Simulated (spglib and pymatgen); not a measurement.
Total pair distribution g(r) of the ideal crystal, all pairs weighted alike, broadened by a Gaussian of σ = 0.08 Å:

(r (Å), g(r)): (2.5, 0.00); (2.6, 0.07); (2.7, 0.74); (2.8, 2.09); (2.9, 1.85); (3.0, 0.48); (3.1, 0.17); (3.2, 1.22); (3.3, 2.96); (3.4, 3.12); (3.5, 2.40); (3.6, 1.31); (3.7, 1.04); (3.8, 1.23); (3.9, 0.92); (4.0, 0.68); (4.1, 0.91); (4.2, 0.90); (4.3, 0.62); (4.4, 1.05); (4.5, 1.43); (4.6, 1.23); (4.7, 0.89); (4.8, 0.50); (4.9, 0.44); (5.0, 0.63); (5.1, 0.88); (5.2, 0.96); (5.3, 0.77); (5.4, 0.70); (5.5, 0.86); (5.6, 1.06); (5.7, 0.73); (5.8, 0.24); (5.9, 0.43); (6.0, 0.87)

Task: Pick the candidate that matches the pair distribution.
A) Rb2CuCl4, I4/mmm (No. 139), a = b = 4.9475 Å, c = 16.1004 Å, α = β = γ = 90.00°
B) RbSrCl3, P4/mbm (No. 127), a = b = 7.7344 Å, c = 5.7158 Å, α = β = γ = 90.00°
C) RbSrCl3, R-3, hexagonal axes (No. 148), a = b = 7.6748 Å, c = 21.4191 Å, α = β = 90.00°, γ = 120.00°
D) Rb2PrCl5, Pnma (No. 62), a = 13.1836 Å, b = 8.9759 Å, c = 8.2429 Å, α = β = γ = 90.00°

Result: D, Rb2PrCl5, Pnma (No. 62), a = 13.1836 Å, b = 8.9759 Å, c = 8.2429 Å, α = β = γ = 90.00°

Other candidates: RbSrCl3, DFT-relaxed, Materials Project mp-1209111; Rb2CuCl4, DFT-relaxed, Materials Project mp-974690; RbSrCl3, DFT-relaxed, Materials Project mp-998755.

The structure is the DFT-relaxed one (GGA, GGA+U or r2SCAN) of Materials Project entry mp-28275. (spglib and pymatgen; tolerance 0.01 Å.)
